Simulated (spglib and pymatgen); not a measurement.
Simulated powder pattern, Co Kα, λ = 1.79026 Å (kinematic, ideal powder, no thermal factors, no anomalous dispersion; the 14 strongest lines at most, above 1 %, up to 2θ = 90°):

```tsv
2θ (°)	I/Imax (%)
31.16	12
33.56	41
34.23	19
35.55	34
36.56	24
38.66	91
39.21	19
40.82	20
41.52	21
42.51	100
43.20	20
45.35	19
52.82	35
70.43	13
```

Q: Which structure gives this pattern?
A) Hf3N4, I-43d (No. 220), a = b = c = 6.7151 Å, α = β = γ = 90.00°
B) HfO2, Fm-3m (No. 225), a = b = c = 5.0322 Å, α = β = γ = 90.00°
C) HfBi2, Pnnm (No. 58), a = 10.2333 Å, b = 15.6341 Å, c = 4.0252 Å, α = β = γ = 90.00°
D) GaBi, F-43m (No. 216), a = b = c = 6.3653 Å, α = β = γ = 90.00°

A: C, HfBi2, Pnnm (No. 58), a = 10.2333 Å, b = 15.6341 Å, c = 4.0252 Å, α = β = γ = 90.00°

Other candidates: HfO2, DFT-relaxed, Materials Project mp-550893; Hf3N4, DFT-relaxed, Materials Project mp-11660; GaBi, DFT-relaxed, Materials Project mp-1018126.

Structure: Materials Project mp-1192314, relaxed with DFT. By spglib and pymatgen, symprec 0.01 Å.
